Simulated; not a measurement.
# Moving the knobs of a GW run on Si2WN4 (monolayer)

A base run on Si2WN4 (monolayer), then changed inputs.

Method: G0W0 on PBE, plane waves, PAW; PAW set soft_1.

### Step 1. The starting structure

The cell holds 7 atoms: 1 W, 4 N and 2 Si. Cell: a = 2.914 Å, b = 2.914 Å, c = 37.200 Å, α = 90.0°, β = 90.0°, γ = 120.0°. It derives from N4Si2W1. Vacuum lies along c.

As a file:

```xyz
7
Lattice="2.9140 0.0000 0.0000 -1.4570 2.5236 0.0000 0.0000 0.0000 37.2000" Properties=species:S:1:pos:R:3
W     0.0000    0.0000   18.6000
N     0.0000    1.6824   19.8542
N     0.0000    1.6824   17.3458
Si    0.0000    1.6824   21.6019
Si    0.0000    1.6824   15.5981
N     1.4570    0.8412   22.1060
N     1.4570    0.8412   15.0940
```

The structure was relaxed with PBE. The runs that relaxed it are not among those shown. Spin-orbit coupling is left out unless a step names it. The Coulomb interaction is cut off across the vacuum.

### Step 2. The base run: 9×9×1 mesh, 187 empty bands, screening to 45 eV, PAW set soft_1 files

Now the one-shot GW correction: screening in the RPA, then the self-energy of the levels asked for. This step takes PAW set soft_1 files.

input.yaml reads:

```yaml
crystal:
  lattice:
    - [2.9139583244, 0.0, 0.0]
    - [-1.4569791622, 2.5235619345, 0.0]
    - [0.0, 0.0, 37.2]
  atoms:
    - { symbol: W, position: [0.0, 0.0, 0.5] }
    - { symbol: "N", position: [0.3333333333, 0.6666666667, 0.5337160717] }
    - { symbol: "N", position: [0.3333333333, 0.6666666667, 0.4662839283] }
    - { symbol: Si, position: [0.3333333333, 0.6666666667, 0.5806952339] }
    - { symbol: Si, position: [0.3333333333, 0.6666666667, 0.4193047661] }
    - { symbol: "N", position: [0.6666666667, 0.3333333333, 0.5942480184] }
    - { symbol: "N", position: [0.6666666667, 0.3333333333, 0.4057519816] }
  periodic: [true, true, false]
kpoints:
  mp_grid: { grid: [9, 9, 1] }
hamiltonian:
  xc: pbe
  pseudopotentials: { kind: paw, paw: { folder: soft_1 } }
scf:
  occupations: { method: fixed }
gw:
  n_empty_bands: 187
  ecut_chi: 45.0
  qp_bands: [v2, c2]
  qp_kpoints: band_edges
  screening: { model: contour_deformation }
```

On the command line:

```sh
dft run input.yaml --threads 3 --pin off --max-ram 92160MiB --backend cuda --events-out ev --progress --plain --runs-dir out --devices 1 --max-vram 13GiB
```

Numbers of over 12 decimals in the logs are rounded to 6 here.

Output:

```text
GPUs: using 1 of 1 available (devices: 1).
Engine: dft, x86_64-unknown-linux-gnu
Pseudopotentials: kind: paw
Pseudopotential: W, paw, valence charge 14, recommended cutoff 420 eV (normal), soft_1/W.paw
Pseudopotential: N, paw, valence charge 5, recommended cutoff 420 eV (normal), soft_1/N.paw
Pseudopotential: Si, paw, valence charge 4, recommended cutoff 420 eV (normal), soft_1/Si.paw
Functional definition: PBE
  parameter kappa = 0.804
  parameter beta = 0.066725
  exchange = pbe_x(kappa = kappa, mu = beta*pi^2/3)
  correlation = pbe_c(beta = beta)
device memory: the entry about to start is reckoned to put 1.6 GiB on a device that reports 56.3 GiB free (of which the cap on the GPU budget leaves the run 13.0 GiB)
GPU FFT provider: cuFFT
GPU libraries: cuBLAS 13.8.2, cuFFT 12.4.0, cuSOLVER 12.3.4
Crystal: 7 atoms, lattice volume = 273.552 Å³
Basis set: ecut = 420 eV, 5309 PW (Γ)
Bands: 28, of which v1, the nominal top of the filled ones, is band 21 counted from 1 (20 counted from 0)
Symmetry: 12 space group operations
Space group: P-6m2 (ITA 187), of the structure as read, at distance tolerance 6.5e-5 Å
k-points: 12 of 81 (time reversal used)
Non-local potential: W, projectors of the file, l = 0: 3, l = 1: 2, l = 2: 2, l = 3: 1
Non-local potential: N, projectors of the file, l = 0: 2, l = 1: 2, l = 2: 1
Non-local potential: Si, projectors of the file, l = 0: 2, l = 1: 2, l = 2: 1
PAW form: soft (Blöchl's): semilocal exchange-correlation on the pseudo side does not see the compensation charge
PAW one-centre angular grid: W, 590 points (default); XC on 64 Gauss nodes
PAW one-centre angular grid: N, 110 points (default); XC on 64 Gauss nodes
PAW one-centre angular grid: Si, 110 points (default); XC on 64 Gauss nodes
Initial density: superposition of atomic densities (neutral atoms: chi_scale 0, normalization atom)
Initial wavefunctions: pseudopotential atomic-orbital guess
GPU buffer pool allocated for 100000 grid points (all kernels)
GPU transforms: local potential and band sums: pruned to the plane-wave sphere, on 20×20×250
Functional: x = pbe(κ = 0.804, μ = 0.219515), c = pbe(β = 0.066725)
SCF iter   1: F=—  HF=-13207.503823 eV  |F-HF|=—  |Δ(HF+E_count)|=         —  Δρ=9.33e-2  dr2=2.64e1  ethr=3.10e-3  ⟨swp⟩=8.0  Hψ=2277  notcnv=0  defer=57
preconditioner: auto → Resta (q_TF=auto, 1.996 Å⁻¹)  ε∞=1.9  [insulator: Δε(μ)=2.292 eV  Ē_g=13.635 eV  n_scr=22 (ndim 8)  ℏωp=13.1 eV  f_vac=0.709  ε∞_Penn≈1.9  vacuum switching on, ρ_ref=1.3e-2 e/Å³]
SCF iter   2: F=—  HF=-13201.166664 eV  |F-HF|=—  |Δ(HF+E_count)|=    6.34e0  Δρ=4.44e-2  dr2=6.36e0  ethr=3.10e-3  ⟨swp⟩=6.0  Hψ=1478  notcnv=0  defer=58
[...]
E_aug_tail   = 0.003757  (compensation charges beyond the density's cutoff)
  E_ewald      = 70149.635103
  E_smearing   = -0.000000  (= −TS)
  E_closure    = 0.000000  (closes the sum)
  Σ components = -13200.050639   (vs F -13200.050639, Δ=0.00e0)
--- Band table (eV; the first three rows and the last of 12) ---
  k-point 0: bands = [... 17 lower, -7.8826, -7.8826, -7.7438, -5.1134, -2.2233, -2.2233, -1.5600 (-1.5600°), -1.5468 (-1.5468°), ... 3 higher]
  k-point 1: bands = [... 17 lower, -8.1520, -8.1179, -7.5678, -5.3797, -2.4400, -2.2165, -1.7344, -1.2029 (-1.2029°), ... 3 higher]
  k-point 2: bands = [... 17 lower, -8.6335, -8.5107, -7.6583, -6.1475, -2.2532, -2.1161, -1.5333, -0.4652 (-0.4652°), ... 3 higher]
  k-point 11: bands = [... 17 lower, -8.5113, -7.9057, -7.6157, -5.4169, -3.0645, -0.4997, -0.0414, 0.2028, ... 3 higher]
  ° read free of the cell's end (the report's vacuum.weakly_bound_levels)
--- G₀W₀: contour deformation, 6 samples at zero and on the imaginary axis and 2 off it, 81 q-points, 187 empty bands' worth ---
  eigenvalues of the whole cell's RPA ε∞ on this k-mesh (on a slab, of 1 + 4πα/V) = 1.2058, 2.9690, 2.9690; static W/v taken at q = 0 is 0.516839
  bands read: the sum over 208 bands ends inside a degenerate multiplet in 1 slot, whose members it reads at an even weight; the widest, k=0: bands 208 to 209 (counted from 1) at 1/2 each
  gw.qp_kpoints: band_edges: 7 of 12 stored k-points solved, in 1 pass; an edge of the gap read off the rows below is read off those points alone
    valence top: of the k-points left out ik 5 came nearest to being solved in a further pass, in band 21 (counted from 1, as in the quasiparticle table): it holds the edge there only if its correction is more favourable than any solved in that band by at least 0.745 eV; those differ by 0.268 eV
    conduction bottom: of the k-points left out ik 5 came nearest to being solved in a further pass, in band 22 (counted from 1, as in the quasiparticle table): it holds the edge there only if its correction is more favourable than any solved in that band by at least 0.608 eV; those differ by 0.246 eV
    ik  band        ε_KS         Σx   Σc(E_QP)       V_xc       Z   E_QP_lin       E_QP  E_QP is
     0    20     -7.7438   -21.1156     3.6521   -17.1829  0.7708    -8.0258    -8.0245  root
     0    21     -5.1134   -20.5245     1.2782   -19.3997  0.7809    -4.9603    -4.9599  root
     0    22     -2.2233   -15.1897    -3.4299   -19.8887  0.7739    -0.9209    -0.9542  root
     0    23     -2.2233   -15.1897    -3.4299   -19.8887  0.7739    -0.9209    -0.9542  root
     1    20     -7.5678   -21.6482     3.6614   -17.8405  0.7707    -7.7144    -7.7141  root
     1    21     -5.3797   -20.6889     1.5142   -19.3007  0.7780    -5.2540    -5.2537  root
     1    22     -2.4400   -13.9830    -3.4655   -18.6313  0.7845    -1.2310    -1.2572  root
     1    23     -2.2165   -15.3117    -3.4726   -20.0420  0.7742    -0.9262    -0.9589  root
[...]
11    20     -7.6157   -21.1361     3.5797   -17.1059  0.7680    -8.0699    -8.0662  root
    11    21     -5.4169   -20.6476     1.3385   -19.5198  0.7811    -5.2068    -5.2063  root
    11    22     -3.0645   -16.7697    -2.9264   -20.7773  0.7816    -1.9648    -1.9833  root
    11    23     -0.4997   -15.2363    -4.6240   -21.0490  0.7567     0.7348     0.6889  root
[key lines of the parts left out:]
SCF converged after 10 iterations
Free energy (F): -13200.050639 eV
Fermi energy:    -5.113428 eV
```

The job ended after 27 s (1 × NVIDIA H100 80GB HBM3 (shared by 6 runs) with 3 threads of AMD EPYC 7R13 (Zen 3), shared host; peak memory 1.4 GiB; 47 s of CPU time).

In the SCF lines HF is the Harris–Foulkes energy and dr2 the Hartree energy of the density residual, in eV; the loop may stop once dr2 is under the threshold and the program's other checks hold. Hψ counts applications of the Hamiltonian.

This step gave:

```yaml
bands_summed: 208
plane_waves_in_the_screening_matrix: 215
q_points_in_the_mesh: 81
g0w0_gap_on_the_mesh: 2.977 eV
k_of_the_valence_top: 0, 0, 0
k_of_the_conduction_bottom: 0.3333, 0.3333, 0
starting_gap_on_the_mesh: 2.049 eV
z_at_the_valence_top: 0.7809
z_at_the_conduction_bottom: 0.7816
least_direct_g0w0_gap_on_the_computed_points: 3.223 eV
```

The gap on the mesh goes from 2.05 eV to 2.98 eV, a correction of +0.93 eV. Between the two edge states, bare exchange in place of the xc potential would open the gap by 5.13 eV, and correlation takes back 4.20 eV.

### Step 3. Variant: frequency model

Changes to input.yaml since step 2:

```diff
@@ -26,2 +26,2 @@
   qp_kpoints: band_edges
-  screening: { model: contour_deformation }
+  screening: { model: godby_needs }
```

Output:

```text
GPUs: using 1 of 1 available (devices: 1).
[...]
GPU FFT provider: cuFFT
GPU libraries: cuBLAS 13.8.2, cuFFT 12.4.0, cuSOLVER 12.3.4
Crystal: 7 atoms, lattice volume = 273.552 Å³
Basis set: ecut = 420 eV, 5309 PW (Γ)
Bands: 28, of which v1, the nominal top of the filled ones, is band 21 counted from 1 (20 counted from 0)
[... 1 set-up line left out ...]
[...]
k-points: 12 of 81 (time reversal used)
[...]
GPU buffer pool allocated for 100000 grid points (all kernels)
[...]
SCF iter   1: F=—  HF=-13207.503823 eV  |F-HF|=—  |Δ(HF+E_count)|=         —  Δρ=9.33e-2  dr2=2.64e1  ethr=3.10e-3  ⟨swp⟩=8.0  Hψ=2277  notcnv=0  defer=57
[...]
SCF iter  10: F=-13200.050639 eV  HF=-13200.050639 eV  |F-HF|=2.59e-8  |Δ(HF+E_count)|=   4.38e-7  Δρ=3.33e-6  dr2=3.45e-8  ethr=2.38e-10  ⟨swp⟩=22.0  Hψ=3058  notcnv=0
SCF 1 converged in 10 iterations: F = -13200.050639 eV  dr2 = 3.45e-8
[...]
NSCF: frozen V_eff on 12 k-points, pencils in batches of 32, up to order 112
[...]
NSCF: frozen V_eff on 12 k-points
G₀W₀ screening: q 1/12
[... further progress lines ...]
[...]
SCF converged after 10 iterations
Free energy (F): -13200.050639 eV
[...]
Internal energy: -13200.050639 eV  (E = F + TS)
E sigma→0 (E₀):  -13200.050639 eV
Fermi energy:    -5.113428 eV
[...]
--- Band table (eV; the first three rows and the last of 12) ---
  k-point 0: bands = [... 17 lower, -7.8826, -7.8826, -7.7438, -5.1134, -2.2233, -2.2233, -1.5600 (-1.5600°), -1.5468 (-1.5468°), ... 3 higher]
  k-point 1: bands = [... 17 lower, -8.1520, -8.1179, -7.5678, -5.3797, -2.4400, -2.2165, -1.7344, -1.2029 (-1.2029°), ... 3 higher]
  k-point 2: bands = [... 17 lower, -8.6335, -8.5107, -7.6583, -6.1475, -2.2532, -2.1161, -1.5333, -0.4652 (-0.4652°), ... 3 higher]
  k-point 11: bands = [... 17 lower, -8.5113, -7.9057, -7.6157, -5.4169, -3.0645, -0.4997, -0.0414, 0.2028, ... 3 higher]
  ° read free of the cell's end (the report's vacuum.weakly_bound_levels)
--- G₀W₀: ω_p = 31.5229 eV, 81 q-points, 187 empty bands' worth ---
[...]
GN-PPA: 564826/2877817 pairs with Re ω̃² < 0 across q-mesh
[...]
0    20     -7.7438   -21.1156     3.6434   -17.1829  0.8048    -8.0336    -8.0331  root
     0    21     -5.1134   -20.5245     1.2650   -19.3997  0.8145    -4.9732    -4.9731  root
     0    22     -2.2233   -15.1897    -3.3411   -19.8887  0.8095    -0.8548    -0.8655  root
     0    23     -2.2233   -15.1897    -3.3411   -19.8887  0.8095    -0.8548    -0.8655  root
     1    20     -7.5678   -21.6482     3.6668   -17.8405  0.8031    -7.7088    -7.7087  root
     1    21     -5.3797   -20.6889     1.4974   -19.3007  0.8125    -5.2706    -5.2706  root
     1    22     -2.4400   -13.9830    -3.4041   -18.6313  0.8171    -1.1871    -1.1958  root
     1    23     -2.2165   -15.3117    -3.3862   -20.0420  0.8101    -0.8619    -0.8724  root
[...]
11    20     -7.6157   -21.1361     3.5426   -17.1059  0.8028    -8.1049    -8.1034  root
    11    21     -5.4169   -20.6476     1.3227   -19.5198  0.8121    -5.2222    -5.2220  root
    11    22     -3.0645   -16.7697    -2.8706   -20.7773  0.8169    -1.9212    -1.9275  root
    11    23     -0.4997   -15.2363    -4.4697   -21.0490  0.8122     0.8556     0.8432  root
```

Elapsed: 26 s, on 1 × NVIDIA H100 80GB HBM3 (shared by 6 runs) with 3 threads; peak memory 1.6 GiB; 45 s of CPU time.

The G0W0 gap on the mesh is 3.046 eV.

Against the base:

| setting | base | variant |
| --- | --- | --- |
| frequency model | contour deformation | plasmon pole |

| quantity | variant | base |
| --- | --- | --- |
| starting gap on the mesh | 2.049 | 2.049 |
| G0W0 gap on the mesh | 3.046 | 2.977 |
| least direct G0W0 gap on the computed points | 3.294 | 3.223 |
| Z at the valence top | 0.815 | 0.781 |
| Z at the conduction bottom | 0.817 | 0.782 |

### Step 4. Summary of results

```json
{"base": "2.98 eV, 27 s", "frequency model": "3.05 eV, 26 s"}
```

**Reading.** Frequency model: the gap moves by +0.07 eV. All runs here use a coarse mesh and modest cutoffs; they test settings and are not final values. The mesh in the plane is coarse for a sheet; gap and any exciton binding can still move on denser ones. The many-body steps are scalar-relativistic: spin-orbit coupling is not in them.

[Paths, hosts, dates, memory and timing lines, banners, echoed tables and standing remarks are left out of the program output.]

[Logs are printed without paths, hosts, clocks, repeated set-up lines and the standing remarks that a program may print on its own settings, such as how far it seeks lower states.]

[Runs of the session that timed out or met a known fault of the program may be left out.]

[Cells called generated may have been cut or substituted from an entry of the Crystallography Open Database or the Materials Project.]

[Hosts, paths, dates, database ids (printed as entryN), source tags and the programs' standing remarks are cut or masked in the printed files.]
